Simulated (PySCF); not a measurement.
Gas-phase reaction: 2 AlClF2 + Al → 2 AlClF + AlF2

Computed with PySCF and rigid-rotor harmonic-oscillator thermochemistry at 1 bar. Table values come from the NASA 1993 polynomials. After a fit of one offset per element over all species, the range-separated, M06-2X, PBE0/def2-QZVP and CCSD(T)/def2-TZVPP enthalpies, where run, lie to one side of the table for AlClF (+54 kJ/mol), AlF2 (+60 kJ/mol): a fault of the table's entry, another state or a shared error of the levels is possible; this was not checked at source. † marks an energy on the PBE0/def2-TZVP geometry and frequencies. MP2 freezes the core. Open shells (unrestricted): Al (multiplicity 2), AlClF (multiplicity 2), AlF2 (multiplicity 2); the rest are closed-shell singlets. Spin-orbit splitting is ignored; it lowers the true energy and changes the entropy of Al. For this reaction the table lies outside the span of B3LYP, CCSD(T), M06-2X, MP2, PBE0, r2SCAN, ωB97M-V, ωB97X-V in their largest bases here; which side is off was not settled. MP2 isn't extrapolated to the basis-set limit. The table's entry may be an old estimate for AlClF2, AlClF, AlF2 (not checked at source).

PBE/def2-TZVP† gives ΔH°(298 K) = 130.3 kJ.

Task: What does MP2/def2-SVP† give, and where does the table lie?

Result: MP2/def2-SVP†: 179.1 kJ. Table: -5.0 kJ.
